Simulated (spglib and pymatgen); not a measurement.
```
Ba3BPO7
1.0
    5.60005     0.00000     0.00000
   -2.80003     4.84979     0.00000
    0.00000     0.00000    14.90047
Ba B P O
6 2 2 14
Direct
  0.00000   0.00000   0.22040
  0.00000   0.00000   0.72040
  0.66667   0.33333   0.88250
  0.33333   0.66667   0.38250
  0.33333   0.66667   0.09850
  0.66667   0.33333   0.59850
  0.66667   0.33333   0.24170
  0.33333   0.66667   0.74170
  0.00000   0.00000   0.49570
  0.00000   0.00000   0.99570
  0.04450   0.52225   0.74230
  0.52225   0.04450   0.24230
  0.47775   0.52225   0.74230
  0.95550   0.47775   0.24230
  0.47775   0.95550   0.74230
  0.52225   0.47775   0.24230
  0.00000   0.00000   0.89160
  0.00000   0.00000   0.39160
  0.69910   0.84955   0.53200
  0.84955   0.69910   0.03200
  0.15045   0.84955   0.53200
  0.30090   0.15045   0.03200
  0.15045   0.30090   0.53200
  0.84955   0.15045   0.03200
```

Task: Compute the reciprocal basis b1, b2, b3 (a_i·b_j = 2π δ_ij).

Result: rows in 1/Å:
```
1.1220  0.6478  0.0000
0.0000  1.2956  0.0000
0.0000  0.0000  0.4217
```

Zone volume 0.6130 Å⁻³.

Task: Reduce the Γ-centred 9×9×3 Monkhorst–Pack mesh by symmetry and time reversal: how many points are left?

Result: 24 of 243.

Structure: Materials Project mp-554479, relaxed with DFT. Analysis: spglib and pymatgen, 0.01 Å.
